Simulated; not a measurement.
System: sum formula H$_{3}$SiO$_{3}$Br, charge 0, multiplicity 1. SMILES: O[Si](O)(O)Br
Coordinates optimised at B3LYP-D3(BJ)/def2-TZVP:
```xyz
8

Si     0.2120    -0.2105    -0.8024
Br    -0.3440     0.3416     1.3022
O      0.9340     1.0566    -1.5165
O     -1.1300    -0.6090    -1.6250
O      1.2306    -1.4746    -0.7742
H      0.4831     1.9049    -1.5170
H     -1.7120    -1.2813    -1.2612
H      2.0259    -1.4149    -0.2386
```

Computed values are from the program. Cores are frozen in the correlated levels unless marked. UHF or UKS for open shells. No spin-orbit coupling. Frozen are the shells of the preceding noble gas and the d and f shells that filled before the atom's block. No relativistic terms. CBS marks a two-point X^-3 extrapolation of the correlation energy; Hartree-Fock from the larger set. The bracket is a focal-point correction in the basis named.

```
Property                                                                                                             Result
-------------------------------------------  ------------------------------------------------------------------------------
atomisation energy De                        3179.5 kJ/mol at RI-MP2/CBS(def2-TZVPPD,def2-QZVPPD)+[CCSD(T)-MP2]/def2-TZVPPD
vertical ionisation energy (to the doublet)       11.18 eV at RI-MP2/CBS(def2-TZVPPD,def2-QZVPPD)+[CCSD(T)-MP2]/def2-TZVPPD
total energy                                 -3089.3040 Eh at RI-MP2/CBS(def2-TZVPPD,def2-QZVPPD)+[CCSD(T)-MP2]/def2-TZVPPD
dipole moment                                                                                   0.53 D at CCSD(T)/def2-SVPD
T1 diagnostic                                                                                     0.012 at CCSD/def2-TZVPPD
```
